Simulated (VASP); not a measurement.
# LaBi2ClO4: cell size against the level of theory

Aim: relax LaBi2ClO4 with several functionals and dispersion schemes, and compare the cells. The levels: LDA, PBEsol, r2SCAN, r2SCAN + rVV10, r2SCAN + D4 and optB86b-vdW. The start is a computed cell from the Materials Project.

Method: LDA; plane waves and PAW (La, Bi_d, Cl, O), in the first sound run; inputs show where later runs differ, in VASP 6.6.1.

**1. The starting structure**

Before any relaxation, the start is as follows. The structure is tetragonal, space group P4/mmm (No. 123). The conventional cell has a = 3.989 Å, b = 3.989 Å, c = 9.333 Å, α = 90.00°, β = 90.00°, γ = 90.00°. Nearest to La lie 8 O at 2.50 Å. Bi has 4 O at 2.27 Å nearest. Cl has 8 Bi at 3.50 Å nearest. Nearest to O lie 2 Bi at 2.27 Å and 2 La at 2.50 Å. Farther neighbours and most contacts between anions are not listed.

As a file:

```
La Bi Cl O
1.0
     3.98890    0.00000    0.00000
     0.00000    3.98890    0.00000
     0.00000    0.00000    9.33319
La Bi Cl O
1 2 1 4
Cartesian
  0.0000 0.0000 0.0000
  1.9944 1.9944 2.5981
  1.9944 1.9944 6.7350
  0.0000 0.0000 4.6666
  0.0000 1.9944 1.5088
  0.0000 1.9944 7.8244
  1.9944 0.0000 1.5088
  1.9944 0.0000 7.8244
```

**2. Relaxation with LDA**

Properties are meant for the cell that this level of theory prefers, so cell and atoms are relaxed first (ISIF = 3) until forces and stress are small; EDIFFG sets the threshold. LDA, the lowest rung, knows the local density alone.

Contents of INCAR:

```
SYSTEM = LaBi2ClO4
PREC = Accurate
ENCUT = 560
EDIFF = 1E-06
NELM = 100
ISMEAR = -1
SIGMA = 0.05
LREAL = .FALSE.
ALGO = Normal
GGA = CA
NBANDS = 44
LASPH = .TRUE.
LORBIT = 11
LWAVE = .FALSE.
LCHARG = .FALSE.
KPAR = 4
NCORE = 2
IBRION = 2
NSW = 60
ISIF = 3
EDIFFG = -0.01
```

Contents of POSCAR:

```
LaBi2ClO4
1.0
    3.9888970000      0.0000000000      0.0000000000
    0.0000000000      3.9888970000      0.0000000000
    0.0000000000      0.0000000000      9.3331850000
La Bi Cl O
1 2 1 4
Direct
    0.0000000000      0.0000000000      0.0000000000
    0.5000000000      0.5000000000      0.2783770000
    0.5000000000      0.5000000000      0.7216230000
    0.0000000000      0.0000000000      0.5000000000
    0.0000000000      0.5000000000      0.1616560000
    0.0000000000      0.5000000000      0.8383440000
    0.5000000000      0.0000000000      0.1616560000
    0.5000000000      0.0000000000      0.8383440000
```

Contents of KPOINTS:

```
Automatic mesh
0
Gamma
5 5 2
0 0 0
```

Potentials, in the order of the species: La, Bi_d, Cl and O (PBE family, release 64).

Started as:

```console
$ mpirun -np 8 vasp_std
```

What it wrote:

```text
[banner, memory and clock lines left out]
running    8 mpi-ranks, on    1 nodes
 distrk:  each k-point on    2 cores,    4 groups
 distr:  one band on    2 cores,    1 groups

 POSCAR found type information on POSCAR LaBiClO
 POSCAR found :  4 types and       8 ions
|                                                                             |
|               ----> ADVICE to this user running VASP <----                  |
|                                                                             |
|     You enforced a specific xc type in the INCAR file but a different       |
|     [... a line on the potential file left out ...]
|     I HOPE YOU KNOW WHAT YOU ARE DOING!                                     |
|                                                                             |

 LDA part: xc-table for (Slater(with rela. corr.)+CA(PZ))
 , standard interpolation
 POSCAR, INCAR and KPOINTS ok, starting setup
 FFT: planning ... GRIDC
 FFT: planning ... GRID_SOFT
 FFT: planning ... GRID
 WAVECAR not read
 entering main loop
       N       E                     dE             d eps       ncg     rms          rms(c)
DAV:   1     0.948233427566E+03    0.94823E+03   -0.35241E+04  1120   0.239E+03
DAV:   2     0.160185072092E+03   -0.78805E+03   -0.74646E+03  1132   0.550E+02
DAV:   3    -0.373450388913E+02   -0.19753E+03   -0.18278E+03  1400   0.253E+02
DAV:   4    -0.648319844767E+02   -0.27487E+02   -0.26752E+02  1672   0.916E+01
DAV:   5    -0.660603138724E+02   -0.12283E+01   -0.12264E+01  1756   0.196E+01    0.160E+01
DAV:   6    -0.565034502862E+02    0.95569E+01   -0.57643E+01  1840   0.608E+01    0.648E+00
DAV:   7    -0.565208157900E+02   -0.17366E-01   -0.98333E+00  1544   0.190E+01    0.434E+00
DAV:   8    -0.564059729979E+02    0.11484E+00   -0.30338E+00  1744   0.109E+01    0.197E+00
DAV:   9    -0.562859116054E+02    0.12006E+00   -0.84774E-01  1776   0.579E+00    0.618E-01
DAV:  10    -0.562865281230E+02   -0.61652E-03   -0.12822E-01  1668   0.228E+00    0.439E-01
DAV:  11    -0.562858601687E+02    0.66795E-03   -0.13940E-02  1688   0.719E-01    0.179E-01
DAV:  12    -0.562855883465E+02    0.27182E-03   -0.57720E-03  1928   0.423E-01    0.703E-02
DAV:  13    -0.562855707929E+02    0.17554E-04   -0.61074E-04  1360   0.139E-01    0.449E-02
DAV:  14    -0.562855603392E+02    0.10454E-04   -0.23883E-04  1896   0.807E-02    0.910E-03
DAV:  15    -0.562855611086E+02   -0.76941E-06   -0.12133E-05  1488   0.227E-02    0.409E-03
DAV:  16    -0.562855611312E+02   -0.22622E-07   -0.35366E-06  1188   0.104E-02
   1 F= -.56285561E+02 E0= -.56285561E+02  d E =-.562856E+02
 curvature:   0.00 expect dE= 0.000E+00 dE for cont linesearch  0.000E+00
 trial: gam= 0.00000 g(F)=  0.247E-01 g(S)=  0.707E+00 ort = 0.000E+00 (trialstep = 0.100E+01)
 search vector abs. value=  0.732E+00
 bond charge predicted
       N       E                     dE             d eps       ncg     rms          rms(c)
DAV:   1    -0.635807074623E+02   -0.72951E+01   -0.21005E+02  1560   0.127E+02    0.179E+01
DAV:   2    -0.571980145289E+02    0.63827E+01   -0.28365E+01  1808   0.539E+01    0.558E+00
DAV:   3    -0.562776018708E+02    0.92041E+00   -0.31269E+00  1672   0.227E+01    0.177E+00
DAV:   4    -0.562540221622E+02    0.23580E-01   -0.99256E-01  2080   0.889E+00    0.929E-01
DAV:   5    -0.562598285467E+02   -0.58064E-02   -0.92557E-02  1576   0.197E+00    0.587E-01
DAV:   6    -0.562642965978E+02   -0.44681E-02   -0.18462E-02  1920   0.135E+00    0.260E-01
DAV:   7    -0.562645699382E+02   -0.27334E-03   -0.80108E-03  1880   0.720E-01    0.674E-02
DAV:   8    -0.562645771195E+02   -0.71813E-05   -0.56958E-04  1592   0.169E-01    0.336E-02
DAV:   9    -0.562645782514E+02   -0.11318E-05   -0.13755E-04  1984   0.794E-02    0.126E-02
DAV:  10    -0.562645773759E+02    0.87546E-06   -0.24175E-05  1672   0.313E-02    0.521E-03
DAV:  11    -0.562645772183E+02    0.15758E-06   -0.17574E-06  1028   0.134E-02
   2 F= -.56264577E+02 E0= -.56264577E+02  d E =0.209839E-01
[... from here on, the cycles between the ionic steps are left out ...]
   3 F= -.56476459E+02 E0= -.56476459E+02  d E =-.190898E+00
   4 F= -.56476462E+02 E0= -.56476462E+02  d E =-.190901E+00
   5 F= -.56499629E+02 E0= -.56499629E+02  d E =-.231676E-01
   6 F= -.56502873E+02 E0= -.56502872E+02  d E =-.264108E-01
   7 F= -.56521935E+02 E0= -.56521935E+02  d E =-.190627E-01
   8 F= -.56549033E+02 E0= -.56549032E+02  d E =-.461604E-01
   9 F= -.56542802E+02 E0= -.56542801E+02  d E =0.623111E-02
  10 F= -.56550726E+02 E0= -.56550725E+02  d E =-.169264E-02
  11 F= -.56550816E+02 E0= -.56550816E+02  d E =-.907846E-04
  12 F= -.56550917E+02 E0= -.56550917E+02  d E =-.191813E-03
 curvature:  -0.43 expect dE=-0.106E-04 dE for cont linesearch -0.877E-06
 ZBRENT: interpolating
 opt :   0.7626  next Energy=   -56.550918 (dE=-0.193E-03)
 bond charge predicted
       N       E                     dE             d eps       ncg     rms          rms(c)
DAV:   1    -0.565509198297E+02   -0.22450E-05   -0.36019E-04  1224   0.149E-01    0.131E-02
DAV:   2    -0.565509174411E+02    0.23886E-05   -0.27757E-05  1640   0.603E-02    0.579E-03
DAV:   3    -0.565509167180E+02    0.72314E-06   -0.60601E-06  1380   0.193E-02
  13 F= -.56550917E+02 E0= -.56550916E+02  d E =-.191130E-03
 curvature:  -0.41 expect dE=-0.584E-05 dE for cont linesearch -0.473E-06
 trial: gam=-0.01068 g(F)=  0.118E-04 g(S)=  0.237E-05 ort = 0.240E-04 (trialstep = 0.127E+01)
 search vector abs. value=  0.137E-04
 reached required accuracy - stopping structural energy minimisation
```

Run time: 1.9 min. Hardware: 8 MPI ranks of Intel Xeon Platinum 8259CL at 2.50GHz (Skylake/Cascade Lake), shared host; peak memory 1.7 GiB; 15 min of CPU time.

The logs omit lines about the potential files and the build; timing stands in the text.

OUTCAR, selected parts (step 2):

```text
ion  position               nearest neighbor table
   1  0.000  0.000  0.000-   5 2.50   6 2.50   7 2.50   8 2.50   5 2.50   6 2.50   7 2.50   8 2.50

  LATTYP: Found a simple tetragonal cell.
 ALAT       =     3.9888970000
 C/A-ratio  =     2.3397909247

 Subroutine GETGRP returns: Found 16 space group operations
 (whereof 16 operations were pure point group operations)

The static configuration has the point symmetry D_4h.

 Found     12 irreducible k-points:

   k-points           NKPTS =     12   k-points in BZ     NKDIM =     12   number of bands    NBANDS=     44

   dimension x,y,z NGX =    32 NGY =   32 NGZ =   72
   dimension x,y,z NGXF=    64 NGYF=   64 NGZF=  144

   ENCUT  =  560.0 eV  41.16 Ry    6.42 a.u.   7.70  7.70 18.01*2*pi/ulx,y,z

   NELECT =      72.0000    total number of electrons

 k-points in reciprocal lattice and weights: Automatic mesh
   0.00000000  0.00000000  0.00000000       0.020
   0.20000000  0.00000000  0.00000000       0.080
   0.40000000  0.00000000  0.00000000       0.080
   0.20000000  0.20000000  0.00000000       0.080
   0.40000000  0.20000000  0.00000000       0.160
   0.40000000  0.40000000  0.00000000       0.080
   0.00000000  0.00000000  0.50000000       0.020
   0.20000000  0.00000000  0.50000000       0.080
   0.40000000  0.00000000  0.50000000       0.080
   0.20000000  0.20000000  0.50000000       0.080
   0.40000000  0.20000000  0.50000000       0.160
   0.40000000  0.40000000  0.50000000       0.080

 average (electrostatic) potential at core
       1 -94.7984       2-104.1807       3-104.1807       4 -88.7519       5 -67.7903
       6 -67.7903       7 -67.7903       8 -67.7903

 E-fermi :   5.8794

 k-point     1 :       0.0000    0.0000    0.0000
  band No.  band energies     occupation
    ...
     32       4.2094      2.00000
     33       4.2387      2.00000
     34       4.8823      2.00000
     35       4.8823      2.00000
     36       4.9397      2.00000
     37       6.4185      0.00004
     38       9.3435      0.00000
     39      11.0008      0.00000
     40      11.0344      0.00000
     41      11.0344      0.00000
    ...

 k-point     2 :       0.2000    0.0000    0.0000
  band No.  band energies     occupation
    ...
     32       4.0538      2.00000
     33       4.4462      2.00000
     34       4.6737      2.00000
     35       4.7368      2.00000
     36       5.1550      2.00000
     37       7.6937      0.00000
     38       9.4191      0.00000
     39      10.0472      0.00000
     40      10.9222      0.00000
     41      10.9393      0.00000
    ...

 k-point     3 :       0.4000    0.0000    0.0000
  band No.  band energies     occupation
    ...
     32       4.1289      2.00000
     33       4.5446      2.00000
     34       4.6501      2.00000
     35       5.0066      2.00000
     36       5.1561      2.00000
     37       8.7481      0.00000
     38       9.5050      0.00000
     39      10.4434      0.00000
     40      10.4626      0.00000
     41      10.7776      0.00000
    ...

  Total        0.0002736      0.0002736     -0.0198061      0.0000000      0.0000000     -0.0000000
  in kB        0.0032436      0.0032436     -0.2347689      0.0000000      0.0000000     -0.0000000
  external PRESSURE =      -0.0760939 kB  Pullay stress =       0.0000000 kB

  energy-cutoff  :      560.00
  volume of cell :      135.17
      direct lattice vectors                 reciprocal lattice vectors
     3.901722434 -0.000000000 -0.000000000     0.256297063  0.000000000  0.000000000
     0.000000000  3.901722434 -0.000000000    -0.000000000  0.256297063 -0.000000000
    -0.000000000  0.000000000  8.878846157     0.000000000  0.000000000  0.112627247

 POSITION                                       TOTAL-FORCE (eV/Angst)
 -----------------------------------------------------------------------------------
      0.00000      0.00000     -0.00000         0.000000     -0.000000      0.000000
      1.95086      1.95086      2.56912        -0.000000      0.000000      0.007524
      1.95086      1.95086      6.30973         0.000000     -0.000000     -0.007524
     -0.00000      0.00000      4.43942         0.000000     -0.000000      0.000000
     -0.00000      1.95086      1.49241        -0.000000      0.000000      0.005721
     -0.00000      1.95086      7.38644         0.000000     -0.000000     -0.005721
      1.95086      0.00000      1.49241        -0.000000      0.000000      0.005721
      1.95086      0.00000      7.38644         0.000000     -0.000000     -0.005721
 -----------------------------------------------------------------------------------
    total drift:                                0.000000     -0.000000      0.000000

  FREE ENERGIE OF THE ION-ELECTRON SYSTEM (eV)
  ---------------------------------------------------
  free  energy   TOTEN  =       -56.5509167180 eV

  energy  without entropy=      -56.5509156406  energy(sigma->0) =      -56.55091618

 reached required accuracy - stopping structural energy minimisation

 total charge
# of ion       s       p       d       f       tot
--------------------------------------------------
    1        2.052   5.699   0.627   0.272   8.650
    2        1.593   0.960  10.044   0.000  12.598
    3        1.593   0.960  10.044   0.000  12.598
    4        1.583   3.460   0.000   0.000   5.042
    5        1.555   3.433   0.000   0.000   4.989
    6        1.555   3.433   0.000   0.000   4.989
    7        1.555   3.433   0.000   0.000   4.989
    8        1.555   3.433   0.000   0.000   4.989
--------------------------------------------------
tot         13.040  24.813  20.716   0.272  58.841

[... 3 further parts left out ...]
```

The gap is read on the k-mesh alone, so it is an upper bound where the band edges lie off the mesh. The PAW data sets were made with PBE, though LDA sets exist; this is a small mismatch. After so large a change of volume the plane waves of the start cell no longer fit, so the final stress carries a basis-set error. The run keeps the 16 symmetry operations of its start, so it cannot find a distortion of lower symmetry.

Step by step:

```tsv
step	energy less that of the first step (eV)	largest force (eV/Å)	pressure (GPa)	volume (Å³)
1	0.0000	0.4846	-6.74	148.50
2	0.0210	1.9046	8.09	132.35
3	-0.1909	0.5821	-0.39	140.28
4	-0.1909	0.6063	-0.27	140.12
5	-0.2141	0.2538	-0.02	138.75
6	-0.2173	0.3206	0.13	137.91
7	-0.2364	0.2661	-0.01	137.28
8	-0.2635	0.1688	-0.36	135.38
9	-0.2572	0.3555	1.28	134.11
10	-0.2652	0.0289	0.15	134.98
11	-0.2653	0.0204	-0.13	135.32
12	-0.2654	0.0100	-0.03	135.18
13	-0.2654	0.0075	-0.01	135.17
```

```tsv
conventional cell, symmetrised	before	after	change
a (Å)	3.989	3.902	-2.2 %
b (Å)	3.989	3.902	-2.2 %
c (Å)	9.333	8.879	-4.9 %
volume (Å³/atom)	18.56	16.90	-9.0 %
```

The atoms that moved most (Å, as changes of fractional coordinates times the final cell):

```tsv
atom	dx	dy	dz	length
Bi2	0.000	0.000	0.097	0.097
Bi3	0.000	0.000	-0.097	0.097
O7	0.000	0.000	0.057	0.057
O5	0.000	0.000	0.057	0.057
O6	0.000	0.000	-0.057	0.057
O8	0.000	0.000	-0.057	0.057
```

The relaxed structure:

```
La Bi Cl O
1.0
     3.90172    0.00000    0.00000
     0.00000    3.90172    0.00000
     0.00000    0.00000    8.87885
La Bi Cl O
1 2 1 4
Cartesian
  0.0000 0.0000 0.0000
  1.9509 1.9509 2.5691
  1.9509 1.9509 6.3097
  0.0000 0.0000 4.4394
  0.0000 1.9509 1.4924
  0.0000 1.9509 7.3864
  1.9509 0.0000 1.4924
  1.9509 0.0000 7.3864
```

A gap read on the k-mesh alone can miss the band edges.

Numbers from this step:

| Property | Result |
| --- | --- |
| electrons | 72 |
| bands | 44 |
| irreducible k-points | 12 |
| symmetry operations | 16 |
| free energy (TOTEN) | -56.5509 eV |
| Fermi energy | 5.879 eV |
| pressure | -0.007609 GPa |
| metallic | no |
| valence top at k | 0.4, 0, 0.5 |
| conduction bottom at k | 0, 0, 0 |
| least direct gap at k | 0, 0, 0 |
| SCF cycles over all ionic steps | 107 |
| gap on the k-mesh | 1.162 eV |
| least direct gap on the k-mesh | 1.479 eV |

It ends with a largest force of 0.008 eV/Å and a pressure of -0.01 GPa. The conventional cell has a = 3.902 and c = 8.879 Å.

(Continued in part 2 of 3.)

[Lines on the potential files, build, host, timing and source positions are cut from VASP's logs without a mark.]

[Logs are printed without paths, hosts, clocks, repeated set-up lines and the standing remarks that a program may print on its own settings, such as how far it seeks lower states.]

[Hosts, paths, dates, database ids (printed as entryN), source tags and the programs' standing remarks are cut or masked in the printed files.]

[A measured line is paired with the nearest computed mode of its activity, which favours agreement.]

[In band tables of VASP the shares of atoms and orbitals are scaled to a sum of 1 inside the atoms' spheres.]
